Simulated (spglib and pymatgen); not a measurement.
Simulated powder pattern, Cu Kα1, λ = 1.54056 Å (kinematic, ideal powder, no thermal factors, no anomalous dispersion; the 14 strongest lines at most, above 1 %, up to 2θ = 90°):

```json
[
 {"2θ (°)": "21.23", "I/Imax (%)": "3.5"},
 {"2θ (°)": "29.62", "I/Imax (%)": "7.9"},
 {"2θ (°)": "36.73", "I/Imax (%)": "94"},
 {"2θ (°)": "37.21", "I/Imax (%)": "4.5"},
 {"2θ (°)": "43.23", "I/Imax (%)": "100"},
 {"2θ (°)": "48.26", "I/Imax (%)": "56"},
 {"2θ (°)": "53.28", "I/Imax (%)": "14"},
 {"2θ (°)": "61.48", "I/Imax (%)": "13"},
 {"2θ (°)": "66.77", "I/Imax (%)": "31"},
 {"2θ (°)": "74.11", "I/Imax (%)": "1.2"},
 {"2θ (°)": "75.01", "I/Imax (%)": "14"},
 {"2θ (°)": "78.11", "I/Imax (%)": "31"},
 {"2θ (°)": "79.29", "I/Imax (%)": "17"},
 {"2θ (°)": "86.84", "I/Imax (%)": "1.4"}
]
```

Task: To which candidate does the pattern belong?
A) Zr4CoP, P4/mcc (No. 124), a = b = 6.4181 Å, c = 5.4629 Å, α = β = γ = 90.00°
B) ZrCo3B2, P6/mmm (No. 191), a = b = 4.8289 Å, c = 3.0139 Å, α = β = 90.00°, γ = 120.00°
C) Zr9CoMo4, P6₃/mmc (No. 194), a = b = 8.8069 Å, c = 8.4443 Å, α = β = 90.00°, γ = 120.00°
D) Zr2Co12P7, P-6 (No. 174), a = b = 8.8392 Å, c = 3.5426 Å, α = β = 90.00°, γ = 120.00°

Result: B, ZrCo3B2, P6/mmm (No. 191), a = b = 4.8289 Å, c = 3.0139 Å, α = β = 90.00°, γ = 120.00°

Other candidates: Zr9CoMo4, DFT-relaxed, Materials Project mp-1005986; Zr2Co12P7, DFT-relaxed, Materials Project mp-972631; Zr4CoP, DFT-relaxed, Materials Project mp-1102006.

Coordinates from mp-10059 of the Materials Project (computed, not measured). (spglib and pymatgen; tolerance 0.01 Å.)
